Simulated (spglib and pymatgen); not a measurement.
A powder of SmI₃ is hexagonal.

Simulated powder pattern, Cu Kα, λ = 1.54184 Å (kinematic, ideal powder, no thermal factors, no anomalous dispersion; the 18 strongest lines at most, above 1 %, up to 2θ = 90°):

```
2θ (°)  I/Imax (%)
------  ----------
9.15            90
15.87           20
18.35           62
24.35           26
28.65          100
32.06           18
32.92           28
33.41           21
35.51           46
40.25           32
40.67           14
43.53           12
44.46           11
48.48          9.7
48.94           22
57.70           25
68.25           16
72.21           21
```

What lattice and cell parameters give these lines?

Centring P, a = b = 11.166 Å, c = 4.075 Å, α = β = 90.00°, γ = 120.00°. Lines: 9.15° (1 0 -1 0), 15.87° (1 1 -2 0), 18.35° (2 0 -2 0), 24.35° (2 1 -3 0), 28.65° (2 0 -2 1), 32.06° (2 2 -4 0), 32.92° (2 1 -3 1), 33.41° (3 1 -4 0), 35.51° (3 0 -3 1), 40.25° (3 1 -4 1), 40.67° (3 2 -5 0), 43.53° (4 0 -4 1), 44.46° (0002), 48.48° (2 0 -2 2), 48.94° (3 3 -6 0), 57.70° (5 1 -6 1), 68.25° (3 3 -6 2), 72.21° (5 3 -8 1)+(7 0 -7 1). The structure behind the pattern has space group P6₃/mmc (No. 194); the lines alone need not fix it.

Structure: Materials Project mp-863028, relaxed with DFT. By spglib and pymatgen, symprec 0.01 Å.
